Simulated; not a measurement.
H4GeSi, SMILES `[SiH3][GeH]` (lower singlet) (charge 0, multiplicity 1). This singlet lies 0.69 eV below the relaxed triplet at the level composite: frozen-core CCSD(T) with HF/cc-pVQZ and the correlation energy extrapolated as X^-3 from cc-pVTZ and cc-pVQZ, plus CCSDT(Q) minus CCSD(T) in cc-pVDZ // PBE0-D3(BJ)/def2-TZVP.

Cartesian coordinates (Å):
```xyz
6

Si    -0.6005    -0.0808    -0.1119
Ge     1.6897    -0.9358    -0.3072
H     -0.8603     0.3048     1.3072
H     -1.6536    -1.0518    -0.5191
H     -0.7557     1.1417    -0.9545
H      2.1823     0.4871     0.2213
```
Charge 0, spin multiplicity 1.

The restricted HF start is unstable towards unrestricted orbitals.

Q: Give the natural occupations of the active orbitals, the CASSCF energy and the corrected energy for the program with frozen-core fic-MRCISD+Q@CASSCF(12e,12o)/cc-pVTZ // PBE0-D3(BJ)/def2-TZVP.

A: 
```
Quantity                                                                                 Result
-----------------------  ----------------------------------------------------------------------
natural occupations      1.99, 1.98, 1.98, 1.98, 1.97, 1.92, 0.07, 0.03, 0.03, 0.02, 0.02, 0.02
CASSCF energy                                                                     -2366.7213 Ha
corrected energy                                                                  -2366.9812 Ha
weight of the reference                                                                   0.912
```
